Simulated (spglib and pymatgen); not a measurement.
## Yb(MnAs)2 in P-3m1

Space group P-3m1 (No. 164); a = 3.9883 Å, b = 3.9883 Å, c = 6.9173 Å, α = 90.00°, β = 90.00°, γ = 120.00°

| atom | site | symmetry | x | y | z |
|---|---|---|---|---|---|
| Yb | 1a | -3m. | 0.0000 | 0.0000 | 0.0000 |
| Mn | 2d | 3m. | 0.6667 | 0.3333 | 0.3829 |
| As | 2d | 3m. | 0.3333 | 0.6667 | 0.2682 |

Problem. Generate every atomic position in the conventional cell.

Solution. 5 atoms, in fractional coordinates:

| atom | x | y | z |
|---|---|---|---|
| Yb | 0.0000 | 0.0000 | 0.0000 |
| Mn | 0.3333 | 0.6667 | 0.6171 |
| Mn | 0.6667 | 0.3333 | 0.3829 |
| As | 0.3333 | 0.6667 | 0.2682 |
| As | 0.6667 | 0.3333 | 0.7318 |

Structure: Materials Project mp-9592, relaxed with DFT. (spglib and pymatgen; tolerance 0.01 Å.)
